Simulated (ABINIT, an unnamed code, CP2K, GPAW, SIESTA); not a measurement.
**One structure in several programs: BeS (F-43m, 2 atoms in the cell)**

Band-structure calculation.

```xyz
2
Lattice="0.0000 2.4350 2.4350 2.4350 0.0000 2.4350 2.4350 2.4350 0.0000" Properties=species:S:1:pos:R:3 pbc="T T T"
Be     0.0000     0.0000     0.0000
S      1.2175     1.2175     1.2175
```

Shared settings, as the unnamed code writes them: kpoints.mp_grid.grid = 12 12 12; scf.occupations.method = fermi_dirac; scf.occupations.width = 0.02 eV. Potentials and cutoffs stand in the table.

| code | model | gap along the path (eV) | smallest direct gap (eV) | cutoff |
|---|---|---|---|---|
| unnamed code | PBE, default PAW files | 3.14 | 5.63 | 420 eV |
| ABINIT | PBE, norm-conserving pseudopotentials (PseudoDojo nc-sr-05 PBE standard) | 3.14 | 5.62 | 44 Ha |
| SIESTA | GGA PBE, numerical atomic orbitals TZP, PseudoDojo PBE standard norm-conserving potentials (rewritten from UPF to PSML) | 3.10 | 5.67 | grid 350 Ry |
| GPAW | PBE, GPAW PAW datasets PBE (gpaw-data 1.0.1) | 3.13 | 5.65 | 850 eV |
| CP2K | PBE, GPW, DZVP-MOLOPT-SR-GTH basis, GTH-PBE potentials (GTH_POTENTIALS) | 4.34 | 5.70 | grid 600 Ry |

The spread over the programs that give each value: gap along the path within 1.24 eV; smallest direct gap within 0.08 eV.

SIESTA and CP2K use small atom-centred bases, whose incompleteness enters pressures, forces and empty levels differently from a plane-wave cutoff.

In the gap along the path, CP2K stands apart from the plane-wave programs.

The starting cell has typed, rounded lattice constants, without a prior relaxation at this level.

Left out of this page: Quantum ESPRESSO, Elk and FLEUR (not drawn, or without a comparable value).

Keys are those of the unnamed code.
